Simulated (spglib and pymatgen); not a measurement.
## Ce(AlZn)2 in I4/mmm

Space group I4/mmm (No. 139); a = b = 4.2013 Å, c = 10.9012 Å, α = β = γ = 90.00°

| atom | site | symmetry | x | y | z |
|---|---|---|---|---|---|
| Ce | 2a | 4/mmm | 0.0000 | 0.0000 | 0.0000 |
| Al | 4d | -4m2 | 0.0000 | 0.5000 | 0.2500 |
| Zn | 4e | 4mm | 0.0000 | 0.0000 | 0.3877 |

**Question.** List all atoms of the conventional cell.

**Answer.** 10 atoms, in fractional coordinates:

```tsv
atom	x	y	z
Ce	0.0000	0.0000	0.0000
Ce	0.5000	0.5000	0.5000
Al	0.0000	0.5000	0.2500
Al	0.0000	0.5000	0.7500
Al	0.5000	0.0000	0.2500
Al	0.5000	0.0000	0.7500
Zn	0.0000	0.0000	0.3877
Zn	0.0000	0.0000	0.6123
Zn	0.5000	0.5000	0.1123
Zn	0.5000	0.5000	0.8877
```

The structure is the DFT-relaxed one (GGA, GGA+U or r2SCAN) of Materials Project entry mp-3286. By spglib and pymatgen, symprec 0.01 Å.
